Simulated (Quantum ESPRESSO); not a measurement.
A zone-centre phonon calculation of Mg (P6_3/mmc, 2 atoms in the cell) with Quantum ESPRESSO.

Method of the run: LDA (PZ), GBRV 1.5 ultrasoft (LDA) pseudopotentials (plane waves; Quantum ESPRESSO 7.5).

```xyz
2
Lattice="3.2004 0.0000 0.0000 -1.6002 2.7716 0.0000 0.0000 0.0000 5.1944" Properties=species:S:1:pos:R:3 pbc="T T T"
Mg     0.0000     1.8477     1.2986
Mg     1.6002     0.9239     3.8958
```

Reference input (self-consistent single point, DFT, LDA (PZ), plane waves, GBRV 1.5 ultrasoft (LDA) pseudopotentials): ecutwfc = 40 Ry; ecutrho = 200 Ry; occupations = smearing; smearing = fermi-dirac; degauss = 0.0073499 Ry; potentials = {Mg: mg_lda_v1.4.uspp.F.UPF}; K_POINTS = automatic 10 10 6 0 0 0; conv_thr = 1e-09 Ry; mixing_beta = 0.3. This run's input differs from it in these lines:

```diff
@@ -17,3 +17,3 @@
  smearing = 'fermi-dirac'
- degauss = 0.0073499
+ degauss = 0.0036749
 /
```

Step 2 (ph.x):

```fortran
phonons at the zone centre
&inputph
 outdir = './work'
 tr2_ph = 1.0d-14
 fildyn = 'dyn.G'
/
0.0 0.0 0.0
```

Step 3 (dynmat.x):

```fortran
&input
 fildyn = 'dyn.G'
 asr = 'simple'
/
```

Output (repeated stretches shortened):

Output of step 1:

```
     Self-consistent Calculation

     iteration #  1     ecut=    40.00 Ry     beta= 0.30

     total energy              =    -250.15832196 Ry
     estimated scf accuracy    <       0.29574464 Ry

     iteration #  2     ecut=    40.00 Ry     beta= 0.30

     total energy              =    -250.10846523 Ry
     estimated scf accuracy    <       0.08598627 Ry

     iteration #  3     ecut=    40.00 Ry     beta= 0.30

     total energy              =    -250.12268847 Ry
     estimated scf accuracy    <       0.00294076 Ry

   [... 4 blocks of this kind left out ...]

     iteration #  8     ecut=    40.00 Ry     beta= 0.30

     total energy              =    -250.12271453 Ry
     estimated scf accuracy    <          8.4E-09 Ry

     iteration #  9     ecut=    40.00 Ry     beta= 0.30
     End of self-consistent calculation

     the Fermi energy is     5.2881 ev

!    total energy              =    -250.12271453 Ry
     estimated scf accuracy    <          3.6E-10 Ry
     smearing contrib. (-TS)   =      -0.00065782 Ry
     internal energy E=F+TS    =    -250.12205671 Ry

     convergence has been achieved in   9 iterations

     Forces acting on atoms (cartesian axes, Ry/au):

     atom    1 type  1   force =     0.00000000    0.00000000    0.00000000
     atom    2 type  1   force =     0.00000000   -0.00000000    0.00000000

     Total force =     0.000000     Total SCF correction =     0.000000

          total   stress  (Ry/bohr**3)                   (kbar)     P=      -21.01
  -0.00016377  -0.00000000   0.00000000          -24.09       -0.00        0.00
  -0.00000000  -0.00016377   0.00000000           -0.00      -24.09        0.00
  -0.00000000  -0.00000000  -0.00010102           -0.00       -0.00      -14.86

   JOB DONE.
```

Output of step 2:

```
     Reading xml data from directory:

     ./work/pwscf.save/

     G-vector sticks info
     --------------------
     sticks:   dense  smooth     PW     G-vecs:    dense   smooth      PW
     Sum         499     409    121                14775    10587    1809

     Reading collected, re-writing distributed wavefunctions in ./work/

     Number and degeneracy of irreps per q-point
       N         xq(1)         xq(2)         xq(3)   N irreps
       1   0.000000000   0.000000000   0.000000000       4
        1   2   1   2

     Calculation of q =    0.0000000   0.0000000   0.0000000

     phonons at the zone centre

     bravais-lattice index     =            4
     lattice parameter (alat)  =       6.0478  a.u.
     unit-cell volume          =     310.9285 (a.u.)^3
   [... lines left out ...]
     Q(r) pseudized with  8 coefficients,  rinner =    1.200   1.200   1.200
                                                       1.200   1.200

     Mode symmetry, D_6h(6/mmm) point group:

     Atomic displacements:
     There are    4 irreducible representations

     Representation     1      1 modes -  To be done

     Representation     2      2 modes -  To be done

     Representation     3      1 modes -  To be done

     Representation     4      2 modes -  To be done

     Alpha used in Ewald sum =   2.0000
     Representation #   1 mode #   1

     Self-consistent Calculation

      iter #   1   av.it.:   6.1
      thresh= 1.000E-02 alpha_mix =  0.700 |ddv_scf|^2 =  3.001E-04

      iter #   2   av.it.:   7.2
      thresh= 1.732E-03 alpha_mix =  0.700 |ddv_scf|^2 =  2.914E-04

   [... 3 blocks of this kind left out ...]

      iter #   6   av.it.:   7.9
      thresh= 2.477E-07 alpha_mix =  0.700 |ddv_scf|^2 =  5.285E-15
     End of self-consistent calculation

     Convergence has been achieved

     Representation #   2 modes #   2   3

   [... 2 blocks of this kind left out ...]

     Self-consistent Calculation

      iter #   1   av.it.:   5.7
      thresh= 1.000E-02 alpha_mix =  0.700 |ddv_scf|^2 =  6.266E-06

      iter #   2   av.it.:   8.6
      thresh= 2.503E-04 alpha_mix =  0.700 |ddv_scf|^2 =  3.091E-08

   [... 3 blocks of this kind left out ...]

      iter #   6   av.it.:   8.9
      thresh= 1.062E-08 alpha_mix =  0.700 |ddv_scf|^2 =  1.669E-16

     End of self-consistent calculation

     Convergence has been achieved

     Number of q in the star =    1
     List of q in the star:
          1   0.000000000   0.000000000   0.000000000

     Diagonalizing the dynamical matrix

     q = (    0.000000000   0.000000000   0.000000000 )

   [... lines left out ...]
     freq (    5) =       3.553665 [THz] =     118.537517 [cm-1]
     freq (    6) =       7.121424 [THz] =     237.545143 [cm-1]
 **************************************************************************

     Mode symmetry, D_6h(6/mmm) point group:

     freq (   1-   2) =        -23.5  [cm-1]   --> E_1u            I
     freq (   3-   3) =        -22.2  [cm-1]   --> A_2u            I
     freq (   4-   5) =        118.5  [cm-1]   --> E_2g            R
     freq (   6-   6) =        237.5  [cm-1]   --> B_1g
   JOB DONE.
```

Output of step 3:

```
     diagonalizing the dynamical matrix ...

 q =      0.00000000     0.00000000     0.00000000
 **************************************************************************
     freq (    1) =       0.000000 [THz] =       0.000000 [cm-1]
 ( -0.707107   0.000000     0.000000   0.000000     0.000000   0.000000   )
 ( -0.707107   0.000000     0.000000   0.000000     0.000000   0.000000   )
     freq (    2) =       0.000000 [THz] =       0.000001 [cm-1]
 (  0.000000   0.000000    -0.700861   0.000000     0.093772   0.000000   )
 (  0.000000   0.000000    -0.700861   0.000000     0.093772   0.000000   )
     freq (    3) =       0.000000 [THz] =       0.000002 [cm-1]
 (  0.000000   0.000000     0.093772   0.000000     0.700861   0.000000   )
 (  0.000000   0.000000     0.093772   0.000000     0.700861   0.000000   )
     freq (    4) =       3.622890 [THz] =     120.846591 [cm-1]
 (  0.707107   0.000000     0.000000   0.000000     0.000000   0.000000   )
 ( -0.707107   0.000000     0.000000   0.000000     0.000000   0.000000   )
     freq (    5) =       3.622890
     Polarizability (A^3 units)
     multiply by 1.000000 for Clausius-Mossotti correction
         0.000000    0.000000    0.000000
         0.000000    0.000000    0.000000
         0.000000    0.000000    0.000000

     IR activities are in (D/A)^2/amu units

# mode   [cm-1]    [THz]      IR
    1      0.00    0.0000    0.0000
    2      0.00    0.0000    0.0000
    3      0.00    0.0000    0.0000
    4    120.85    3.6229    0.0000
    5    120.85    3.6229    0.0000
    6    238.58    7.1524    0.0000

   JOB DONE.
```

The run converged in 9 iterations. 

Summary of the result:
```
Item                                                                      Result
--------------------------------------------------------  ----------------------
Free energy E − TS                                                 -3403.0929 eV
Fermi level (on the code's own zero)                                     5.29 eV
Pressure                                                               -2.10 GPa
Zone-centre frequencies (cm⁻¹; negative means imaginary)  0, 0, 0, 121, 121, 239
```

The starting cell has typed, rounded lattice constants, without a prior relaxation at this level. Its lattice was rescaled by up to half a per cent.
